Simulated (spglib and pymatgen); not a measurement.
# RbCdBr₃ in Pnma

```cif
data_Br12Cd4Rb4
_chemical_formula_sum 'Rb4 Cd4 Br12'
_space_group_name_H-M_alt 'Pnma'
_space_group_IT_number 62
_space_group_name_Hall '-P 2ac 2n'
_cell_length_a 9.55091
_cell_length_b 4.24742
_cell_length_c 15.79276
_cell_angle_alpha 90.000
_cell_angle_beta 90.000
_cell_angle_gamma 90.000
loop_
_space_group_symop_operation_xyz
  'x, y, z'
  '-x, -y, -z'
  '-x+1/2, -y, z+1/2'
  'x+1/2, y, -z+1/2'
  'x+1/2, -y+1/2, -z+1/2'
  '-x+1/2, y+1/2, z+1/2'
  '-x, y+1/2, -z'
  'x, -y+1/2, z'
loop_
_atom_site_label
_atom_site_type_symbol
_atom_site_symmetry_multiplicity
_atom_site_Wyckoff_symbol
_atom_site_fract_x
_atom_site_fract_y
_atom_site_fract_z
_atom_site_occupancy
Rb1 Rb 4 c 0.43101 0.25000 0.17378 1
Cd1 Cd 4 c 0.16476 0.25000 0.94462 1
Br1 Br 4 c 0.21757 0.75000 0.29110 1
Br2 Br 4 c 0.16898 0.25000 0.50463 1
Br3 Br 4 c 0.02641 0.25000 0.10099 1
```

### Question
Do the factor-group analysis of the Γ-point phonons.

### Answer
Point group mmm, 20 atoms in the primitive cell, 60 modes. Γ = 10Ag + 5B1g + 10B2g + 5B3g + 5Au + 10B1u + 5B2u + 10B3u. Acoustic: B1u + B2u + B3u. IR active: 9B1u + 4B2u + 9B3u. Raman active: 10Ag + 5B1g + 10B2g + 5B3g. Silent: 5Au. (Labels as in phonopy's character tables, standard setting.)

Structure: Materials Project mp-27400, relaxed with DFT. Analysis: spglib and pymatgen, 0.01 Å.
